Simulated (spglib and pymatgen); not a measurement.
Space group Fm-3m (No. 225); a = b = c = 5.377 Å, α = β = γ = 90.00°

| atom | site | symmetry | x | y | z |
|---|---|---|---|---|---|
| Sm | 4a | m-3m | 0.0000 | 0.0000 | 0.0000 |
| H | 8c | -43m | 0.2500 | 0.2500 | 0.2500 |

### Question
List all atoms of the conventional cell.

### Answer
12 atoms, in fractional coordinates:

```json
[
 {"atom": "Sm", "x": "0.0000", "y": "0.0000", "z": "0.0000"},
 {"atom": "Sm", "x": "0.0000", "y": "0.5000", "z": "0.5000"},
 {"atom": "Sm", "x": "0.5000", "y": "0.0000", "z": "0.5000"},
 {"atom": "Sm", "x": "0.5000", "y": "0.5000", "z": "0.0000"},
 {"atom": "H", "x": "0.2500", "y": "0.2500", "z": "0.2500"},
 {"atom": "H", "x": "0.2500", "y": "0.2500", "z": "0.7500"},
 {"atom": "H", "x": "0.2500", "y": "0.7500", "z": "0.2500"},
 {"atom": "H", "x": "0.2500", "y": "0.7500", "z": "0.7500"},
 {"atom": "H", "x": "0.7500", "y": "0.2500", "z": "0.2500"},
 {"atom": "H", "x": "0.7500", "y": "0.2500", "z": "0.7500"},
 {"atom": "H", "x": "0.7500", "y": "0.7500", "z": "0.2500"},
 {"atom": "H", "x": "0.7500", "y": "0.7500", "z": "0.7500"}
]
```

Structure: Materials Project mp-24658, relaxed with DFT. (spglib and pymatgen; tolerance 0.01 Å.)
